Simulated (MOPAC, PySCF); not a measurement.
H$_{7}$AlSi$_{2}$, SMILES `[SiH3][AlH][SiH3]`, neutral singlet in the gas phase. 

Z-matrix (Å, degrees):
```
Al
H 1 1.5910
Si 1 2.4580 2 121.03
H 3 1.4897 1 114.47 2 1.76
H 3 1.4923 4 107.69 1 -122.79
H 3 1.4928 4 107.62 5 -114.73
Si 1 2.4586 2 119.36 3 -178.47
H 7 1.4904 1 112.20 2 -157.39
H 7 1.4909 8 107.76 1 -125.07
H 7 1.4937 8 107.05 9 -114.98
```
Charge 0, multiplicity 1.

All levels are single points at this geometry (PBE0-D4/def2-TZVP); Pople sets use spherical d functions. Orbital energies aren't observables, and empty levels follow the basis.

PM7 in MOPAC gives gap (eV) = 10.17.

Estimate the gap (eV) from each of these levels: B3LYP-D3(BJ)/def2-TZVP in PySCF; PBE0-D4/def2-TZVP in PySCF; B3LYP/6-311+G** in PySCF; BP86/6-31G* in PySCF; HF/3-21G in PySCF; HF/6-31G* in PySCF; PM3 in MOPAC; PM6 in MOPAC.


```tsv
level	gap (eV)
B3LYP-D3(BJ)/def2-TZVP in PySCF	4.53
PBE0-D4/def2-TZVP in PySCF	4.89
B3LYP/6-311+G** in PySCF	4.57
BP86/6-31G* in PySCF	3.24
HF/3-21G in PySCF	9.93
HF/6-31G* in PySCF	9.98
PM3 in MOPAC	6.18
PM6 in MOPAC	8.56
```
